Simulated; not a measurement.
This concerns the formation energy of the neutral Mg_i + V_B in BN (P6₃/mmc). Reaction: Mg (hcp) + 100 BN (P6₃/mmc) → cell A + B (R-3m).

Cell A: a supercell of 200 sites of BN (P6₃/mmc) with one empty B site amid 3 N; Mg off the lattice sites (4 N at 1.93–2.19 Å); the closest two of these centres are 1.2 Å apart; partly filled levels (a metallic host or states in the gap) with PBE; an odd number of electrons; spin state with PBE: parallel moments, net moment 1.0 μB a cell, k-point mesh 2×2×2.
```xyz
200
Lattice="12.5290 0.0000 0.0000 -6.2645 10.8504 0.0000 0.0000 0.0000 13.2326" Properties=species:S:1:pos:R:3 pbc="T T T"
B      0.0000     1.4470     1.6374
B      1.2446     0.7136     4.8833
N     -0.0039     1.4441     4.9135
N      1.2527     0.7235     1.6310
B     -0.0005     1.4453     8.2778
B      1.2525     0.7231    11.5919
N     -0.0001     1.4467    11.5867
N      1.2530     0.7227     8.2791
B     -1.2526     3.6166     1.6374
B     -0.0006     2.8931     4.9120
N     -1.2571     3.6147     4.9135
N     -0.0001     2.8934     1.6407
B     -1.2544     3.6170     8.2778
B     -0.0008     2.8930    11.5977
N     -1.2530     3.6168    11.5867
N      0.0001     2.8935     8.3043
B     -2.5058     5.7864     1.6285
B     -1.2655     5.0612     4.8833
N     -2.5058     5.7896     4.8879
N     -1.2529     5.0633     1.6310
B     -2.5058     5.7882     8.2608
B     -1.2533     5.0633    11.5919
N     -2.5058     5.7868    11.5824
N     -1.2535     5.0640     8.2791
B     -3.7592     7.9567     1.6246
B     -2.5058     7.2347     4.8814
N     -3.7522     7.9607     4.8825
N     -2.5058     7.2335     1.6203
B     -3.7570     7.9580     8.2550
B     -2.5058     7.2336    11.5824
N     -3.7587     7.9570    11.5793
N     -2.5058     7.2338     8.2486
B     -5.0120    10.1273     1.6285
B     -3.7578     9.4032     4.8814
N     -5.0093    10.1257     4.8879
N     -3.7588     9.4038     1.6203
B     -5.0104    10.1264     8.2608
B     -3.7587     9.4037    11.5824
N     -5.0116    10.1271    11.5824
N     -3.7585     9.4036     8.2486
B      2.5058     1.4478     1.6448
B      3.7587     0.7113     4.8655
N      2.4936     1.4140     4.8587
N      3.7587     0.7235     1.6317
B      2.5045     1.4382     8.3226
B      3.7587     0.7229    11.5955
N      2.5057     1.4467    11.5982
N      3.7587     0.7225     8.2962
B      1.2536     3.6172     1.6588
B      2.5017     2.8621     4.9331
N      1.2458     3.6127     4.9271
N      2.5059     2.8937     1.6585
B      1.2462     3.6129     8.3722
B      2.5048     2.8925    11.6151
N      1.2526     3.6167    11.6101
N      2.5039     2.8898     8.4003
B      0.0010     5.7864     1.6448
B      1.2237     5.0756     4.9331
N     -0.0345     5.7927     4.8587
N      1.2531     5.0635     1.6585
B     -0.0080     5.7900     8.3226
B      1.2515     5.0631    11.6151
N     -0.0001     5.7868    11.5982
N      1.2488     5.0637     8.4003
B     -1.2524     7.9567     1.6246
B     -0.0105     7.2397     4.8655
N     -1.2594     7.9607     4.8825
N      0.0002     7.2335     1.6317
B     -1.2546     7.9580     8.2550
B     -0.0004     7.2338    11.5955
N     -1.2529     7.9570    11.5793
N     -0.0007     7.2340     8.2962
B     -2.5058    10.1276     1.6246
B     -1.2538     9.4032     4.8814
N     -2.5058    10.1196     4.8825
N     -1.2528     9.4038     1.6203
B     -2.5058    10.1251     8.2550
B     -1.2529     9.4037    11.5824
N     -2.5058    10.1271    11.5793
N     -1.2531     9.4036     8.2486
B      5.0116     1.4478     1.6448
B      6.2728     0.7136     4.8833
N      5.0238     1.4140     4.8587
N      6.2647     0.7235     1.6310
B      5.0129     1.4382     8.3226
B      6.2649     0.7231    11.5919
N      5.0117     1.4467    11.5982
N      6.2644     0.7227     8.2791
B      3.7587     3.6188     1.6723
B      5.0157     2.8621     4.9331
N      3.7587     3.4651     5.1023
N      5.0115     2.8937     1.6585
B      3.7587     3.5877     8.4455
B      5.0126     2.8925    11.6151
N      3.7587     3.6168    11.6164
N      5.0135     2.8898     8.4003
B      2.5076     5.7859     1.6723
Mg     3.7587     5.0635     6.1884
N      2.3744     5.8627     5.1023
N      3.7587     5.0635     1.6668
B      2.4806     5.8015     8.4455
B      3.7587     5.0635    11.6297
N      2.5058     5.7869    11.6164
N      3.7587     5.0635     8.3786
B      1.2538     7.9564     1.6448
B      2.4807     7.2529     4.9331
N      1.2306     7.9839     4.8587
N      2.5059     7.2334     1.6585
B      1.2462     7.9624     8.3226
B      2.5055     7.2350    11.6151
N      1.2529     7.9571    11.5982
N      2.5036     7.2371     8.4003
B      0.0004    10.1273     1.6285
B      1.2486     9.4158     4.8833
N     -0.0023    10.1257     4.8879
N      1.2531     9.4038     1.6310
B     -0.0012    10.1264     8.2608
B      1.2529     9.4042    11.5919
N      0.0000    10.1271    11.5824
N      1.2523     9.4040     8.2791
B      7.5174     1.4470     1.6374
B      8.7720     0.7244     4.9205
N      7.5213     1.4441     4.9135
N      8.7704     0.7234     1.6322
B      7.5179     1.4453     8.2778
B      8.7705     0.7235    11.5849
N      7.5175     1.4467    11.5867
N      8.7700     0.7232     8.2615
B      6.2638     3.6172     1.6588
B      7.5180     2.8931     4.9120
N      6.2716     3.6127     4.9271
N      7.5175     2.8934     1.6407
B      6.2712     3.6129     8.3722
B      7.5182     2.8930    11.5977
N      6.2648     3.6167    11.6101
N      7.5173     2.8935     8.3043
B      5.0098     5.7859     1.6723
B      6.2937     5.0756     4.9331
N      5.1430     5.8627     5.1023
N      6.2643     5.0635     1.6585
B      5.0368     5.8015     8.4455
B      6.2659     5.0631    11.6151
N      5.0116     5.7869    11.6164
N      6.2686     5.0637     8.4003
B      3.7587     7.9561     1.6588
B      5.0367     7.2529     4.9331
N      3.7587     7.9652     4.9271
N      5.0115     7.2334     1.6585
B      3.7587     7.9647     8.3722
B      5.0119     7.2350    11.6151
N      3.7587     7.9573    11.6101
N      5.0138     7.2371     8.4003
B      2.5061    10.1269     1.6374
B      3.7587     9.4044     4.9120
N      2.5055    10.1318     4.9135
N      3.7587     9.4038     1.6407
B      2.5049    10.1282     8.2778
B      3.7587     9.4047    11.5977
N      2.5058    10.1271    11.5867
N      3.7587     9.4036     8.3043
B     10.0232     1.4467     1.6351
B     11.2744     0.7244     4.9205
N     10.0232     1.4467     4.9342
N     11.2760     0.7234     1.6322
B     10.0232     1.4467     8.2582
B     11.2759     0.7235    11.5849
N     10.0232     1.4467    11.5788
N     11.2764     0.7232     8.2615
B      8.7700     3.6166     1.6374
B     10.0232     2.8915     4.9205
N      8.7745     3.6147     4.9135
N     10.0232     2.8933     1.6322
B      8.7718     3.6170     8.2778
B     10.0232     2.8932    11.5849
N      8.7704     3.6168    11.5867
N     10.0232     2.8938     8.2615
B      7.5164     5.7864     1.6448
B      8.7829     5.0612     4.8833
N      7.5519     5.7927     4.8587
N      8.7703     5.0633     1.6310
B      7.5254     5.7900     8.3226
B      8.7707     5.0633    11.5919
N      7.5175     5.7868    11.5982
N      8.7709     5.0640     8.2791
B      6.2636     7.9564     1.6448
B      7.5279     7.2397     4.8655
N      6.2868     7.9839     4.8587
N      7.5172     7.2335     1.6317
B      6.2712     7.9624     8.3226
B      7.5178     7.2338    11.5955
N      6.2645     7.9571    11.5982
N      7.5181     7.2340     8.2962
B      5.0113    10.1269     1.6374
B      6.2688     9.4158     4.8833
N      5.0119    10.1318     4.9135
N      6.2643     9.4038     1.6310
B      5.0125    10.1282     8.2778
B      6.2645     9.4042    11.5919
N      5.0116    10.1271    11.5867
N      6.2651     9.4040     8.2791
```

Reference: B (R-3m), 12 atoms in the cell, k-point mesh 8×8×8 on the run's own vectors. Conventional cell: a = b = 4.8607 Å, c = 12.4614 Å, α = β = 90.00°, γ = 120.00°.

Reference: Mg (hcp, P6₃/mmc), 2 atoms in the cell, k-point mesh 24×24×12 on the run's own vectors. Conventional cell: a = b = 3.1367 Å, c = 5.1006 Å, α = β = 90.00°, γ = 120.00°.

Reference: BN (P6₃/mmc), 200 atoms in the cell, the relaxed perfect crystal repeated, atoms not moved again, k-point mesh 2×2×2 on the run's own vectors.

Plane-wave PAW calculations with the program, its PAW set soft_1, cutoff 420 eV, 500 eV for r2SCAN. The structures are at rest with PBE+D3(BJ), within the held lattices; other levels are single points on them. Neutral cells; Fermi-Dirac smearing of at most 0.10 eV in the solids, energies taken to zero width. The lattices are those relaxed with PBE+D3(BJ), so at other levels the solids can be strained, which adds to the spread. Larger cells are relaxed from a start prepared with the learned potential CHGNet, on a coarser mesh till forces fall under 0.03 eV/Å, which some starts already meet. A dispersion term (D3(BJ), or D4 for r2SCAN) was computed beside these levels and is taken off wherever the name lacks it. Space groups of crystals are read within 0.01 Å. Nuclei at rest; no vibrational terms. Cells are local rest points, mostly with their start's symmetry. Spin states are those reached from the starting moments, not proven ground states. No correction for cell size. Mesh and cell size may move defect energies by 0.1 eV or more. The value holds for the reservoirs listed; other chemical potentials shift it. Cell A has symmetry P3m1 within 0.02 Å and got no random move, so less symmetric positions, which may lie lower, weren't tried.

### Question
What is the computed value (r2SCAN+D4)?

### Answer
5.55 eV, for Mg (hcp) + 100 BN (P6₃/mmc) → cell A + B (R-3m).

### Question
How does the value move with the functional?

### Answer
| Method | value (eV) | less r2SCAN+D4 |
|---|---|---|
| PBE | 5.69 | 0.14 |
| PBE+D3(BJ) | 5.52 | -0.03 |

The levels shown span 0.17 eV, from PBE+D3(BJ) (5.52) to PBE (5.69).
